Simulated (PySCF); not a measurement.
Gas-phase reaction: 3 GeCl3 + H → GeHCl + 2 GeCl4

Computed with PySCF (xtb for GFN2) and rigid-rotor harmonic-oscillator thermochemistry at 1 bar. † marks an energy on the PBE0/def2-TZVP geometry and frequencies; other levels use their own. MP2 and CCSD(T) freeze the core. 6-31G* has spherical d functions here. Open shells (unrestricted): GeCl3 (multiplicity 2), H (multiplicity 2); the rest are closed-shell singlets. GFN2 has no spin-polarisation term. B3LYP is the form with VWN-RPA correlation. Ge: all electrons, no relativistic terms. GeCl3, GeHCl: computed as isolated molecules; such fragments, hydroxides, amides, oligomers or adducts are transient or little studied in the gas. MP2 isn't extrapolated to the basis-set limit. CCSD(T) isn't extrapolated to the basis-set limit.

```tsv
level	ΔH°(298 K), kJ
B3LYP/def2-TZVP†	-398
CCSD(T)/def2-SVP†	?
GFN2-xTB	?
HF/6-31G*	-314
M06-2X/def2-TZVP†	?
MP2/def2-SVP†	-439
PBE/def2-TZVP†	-375
PBE0/def2-QZVP†	-397
PBE0/def2-SVP†	-404
r2SCAN/def2-TZVP†	-386
ωB97M-V/def2-TZVP†	?
```

Q: Some entries are withheld; supply them.

A: 
- CCSD(T)/def2-SVP†, ΔH°(298 K), kJ: -451
- GFN2-xTB, ΔH°(298 K), kJ: -386
- M06-2X/def2-TZVP†, ΔH°(298 K), kJ: -406
- ωB97M-V/def2-TZVP†, ΔH°(298 K), kJ: -439
